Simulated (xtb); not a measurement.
xtb input (GFN1-xTB):

```bash
xtb mol.xyz --gfn 1 --sp --chrg 0 --uhf 0
```
mol.xyz:
```
8

C     -0.74683774    -0.53630046    -0.36925849
C      0.72524677    -0.23913095    -0.16123619
F      1.08082480     0.95417159    -0.65747389
F      1.45009288    -1.18144474    -0.80347790
F      1.07505339    -0.27012860     1.13233755
Cl    -1.78840833     0.65674822     0.44347427
H     -0.96299791    -1.52088423     0.03624024
H     -0.95825438    -0.51463125    -1.43480674
```

End of the output:

```
         :::::::::::::::::::::::::::::::::::::::::::::::::::::
         ::                     SUMMARY                     ::
         :::::::::::::::::::::::::::::::::::::::::::::::::::::
         :: total energy             -24.994124787637 Eh    ::
         :: gradient norm              0.017645629314 Eh/a0 ::
         :: HOMO-LUMO gap              6.475339757903 eV    ::
         ::.................................................::
         :: SCC energy               -25.070895722535 Eh    ::
         :: -> electrostatic           0.064131141032 Eh    ::
         :: repulsion energy           0.079014880089 Eh    ::
         :: dispersion energy         -0.002243945191 Eh    ::
         :: halogen bond corr.         0.000000000000 Eh    ::
         :: add. restraining           0.000000000000 Eh    ::
         :: total charge               0.000000000000 e     ::
         :::::::::::::::::::::::::::::::::::::::::::::::::::::

           -------------------------------------------------
          |                Property Printout                |
           -------------------------------------------------

    * Orbital Energies and Occupations

         #    Occupation            Energy/Eh            Energy/eV
      -------------------------------------------------------------
         1        2.0000           -0.9355789             -25.4584
       ...           ...                  ...                  ...
         7        2.0000           -0.6602223             -17.9656
         8        2.0000           -0.6598828             -17.9563
         9        2.0000           -0.6430959             -17.4995
        10        2.0000           -0.5991760             -16.3044
        11        2.0000           -0.5949457             -16.1893
        12        2.0000           -0.5853991             -15.9295
        13        2.0000           -0.5758501             -15.6697
        14        2.0000           -0.5744754             -15.6323
        15        2.0000           -0.5740142             -15.6197
        16        2.0000           -0.5632421             -15.3266
        17        2.0000           -0.5451498             -14.8343
        18        2.0000           -0.4790307             -13.0351
        19        2.0000           -0.4783778             -13.0173 (HOMO)
        20                         -0.2404134              -6.5420 (LUMO)
        21                         -0.1456443              -3.9632
Note: The following floating-point exceptions are signalling: IEEE_DENORMAL
normal termination of xtb
        22                         -0.1160879              -3.1589
        23                         -0.0775835              -2.1112
        24                         -0.0673957              -1.8339
        25                         -0.0656562              -1.7866
        26                         -0.0578329              -1.5737
        27                         -0.0331629              -0.9024
        28                         -0.0181424              -0.4937
        29                         -0.0123748              -0.3367
        30                          0.0951104               2.5881
       ...                                ...                  ...
        33                          0.3306268               8.9968
      -------------------------------------------------------------
                  HL-Gap            0.2379644 Eh            6.4753 eV
             Fermi-level           -0.3593956 Eh           -9.7797 eV

  Mulliken/CM5 charges         n(s)   n(p)   n(d)
     1C     0.02692 -0.06513   1.045  2.928  0.000
     2C     0.63916  0.68756   1.014  2.347  0.000
     3F    -0.23782 -0.25967   1.815  5.423  0.000
     4F    -0.24796 -0.27015   1.820  5.428  0.000
     5F    -0.23782 -0.25967   1.815  5.423  0.000
     6Cl   -0.08377 -0.09013   1.949  5.151 -0.016
     7H     0.07064  0.12859   0.929  0.000  0.000
     8H     0.07064  0.12859   0.929  0.000  0.000

Wiberg/Mayer (AO) data.
largest (>0.10) Wiberg bond orders for each atom

 ---------------------------------------------------------------------------
     #   Z sym  total        # sym  WBO       # sym  WBO       # sym  WBO
 ---------------------------------------------------------------------------
     1   6 C    3.964 --     8 H    0.978     7 H    0.978     6 Cl   0.970
                             2 C    0.966
     2   6 C    3.770 --     1 C    0.966     3 F    0.936     5 F    0.936
                             4 F    0.919
     3   9 F    1.064 --     2 C    0.936
     4   9 F    1.052 --     2 C    0.919
     5   9 F    1.064 --     2 C    0.936
     6  17 Cl   1.023 --     1 C    0.970
     7   1 H    1.010 --     1 C    0.978
     8   1 H    1.010 --     1 C    0.978
 ---------------------------------------------------------------------------

Topologies differ in total number of bonds
Writing topology from bond orders to xtbtopo.mol

 dipole moment from electron density (au)
     X       Y       Z
  -0.6613  -0.5505  -0.3787  total (Debye):    2.390

           -------------------------------------------------
          | TOTAL ENERGY              -24.994124787637 Eh   |
          | GRADIENT NORM               0.017645629314 Eh/α |
          | HOMO-LUMO GAP               6.475339757903 eV   |
           -------------------------------------------------

------------------------------------------------------------------------
------------------------------------------------------------------------
 total:
 SCF:
```
